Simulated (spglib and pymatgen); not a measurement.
Space group Pnma (No. 62); a = 9.2864 Å, b = 2.9574 Å, c = 10.7297 Å, α = 90.00°, β = 90.00°, γ = 90.00°

| atom | site | symmetry | x | y | z |
|---|---|---|---|---|---|
| Ca | 4c | .m. | 0.2434 | 0.7500 | 0.3459 |
| V | 4c | .m. | 0.0639 | 0.7500 | 0.1145 |
| V | 4c | .m. | 0.4175 | 0.2500 | 0.1054 |
| O | 4c | .m. | 0.2061 | 0.2500 | 0.1648 |
| O | 4c | .m. | 0.1172 | 0.2500 | 0.4775 |
| O | 4c | .m. | 0.0231 | 0.2500 | 0.7181 |
| O | 4c | .m. | 0.4180 | 0.2500 | 0.4279 |

Question: How many optical modes are there at Γ, of which symmetry, and which show in IR and Raman spectra?

Answer: Point group mmm, 28 atoms in the primitive cell, 84 modes. Γ = 14Ag + 7B1g + 14B2g + 7B3g + 7Au + 14B1u + 7B2u + 14B3u. Acoustic: B1u + B2u + B3u. IR active: 13B1u + 6B2u + 13B3u. Raman active: 14Ag + 7B1g + 14B2g + 7B3g. Silent: 7Au. (Labels as in phonopy's character tables, standard setting.)

The structure is the DFT-relaxed one (GGA, GGA+U or r2SCAN) of Materials Project entry mp-504712. By spglib and pymatgen, symprec 0.01 Å.
